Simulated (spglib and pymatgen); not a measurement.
**BiSI: one structure**

Given:

```cif
data_Bi4I4S4
_chemical_formula_sum 'Bi4 S4 I4'
_space_group_name_H-M_alt 'P 1'
_space_group_IT_number 1
_cell_length_a 8.74615
_cell_length_b 4.19672
_cell_length_c 10.60829
_cell_angle_alpha 90.000
_cell_angle_beta 90.000
_cell_angle_gamma 90.000
loop_
_space_group_symop_operation_xyz
  'x, y, z'
loop_
_atom_site_label
_atom_site_type_symbol
_atom_site_fract_x
_atom_site_fract_y
_atom_site_fract_z
_atom_site_occupancy
Bi1 Bi 0.87895 0.25000 0.87647 1
Bi2 Bi 0.12105 0.75000 0.12353 1
Bi3 Bi 0.62105 0.75000 0.37647 1
Bi4 Bi 0.37895 0.25000 0.62353 1
S1 S 0.84123 0.75000 0.04318 1
S2 S 0.15877 0.25000 0.95682 1
S3 S 0.65877 0.25000 0.54318 1
S4 S 0.34123 0.75000 0.45682 1
I1 I 0.98731 0.25000 0.32431 1
I2 I 0.01269 0.75000 0.67569 1
I3 I 0.51269 0.75000 0.82431 1
I4 I 0.48731 0.25000 0.17569 1
```

### Question
Reduce this cell to its standard setting and name the space group.

### Answer
Orthorhombic, point group mmm, Pearson symbol oP12; the primitive cell holds 12 atoms. Sites, in one of the equivalent choices of origin:

Space group Pnma (No. 62); a = 8.7462 Å, b = 4.1967 Å, c = 10.6083 Å, α = 90.00°, β = 90.00°, γ = 90.00°

```tsv
atom	site	symmetry	x	y	z
Bi	4c	.m.	0.1210	0.7500	0.1235
S	4c	.m.	0.1588	0.2500	0.9568
I	4c	.m.	0.4873	0.2500	0.1757
```

Structure: Materials Project mp-23514, relaxed with DFT. (spglib and pymatgen; tolerance 0.01 Å.)
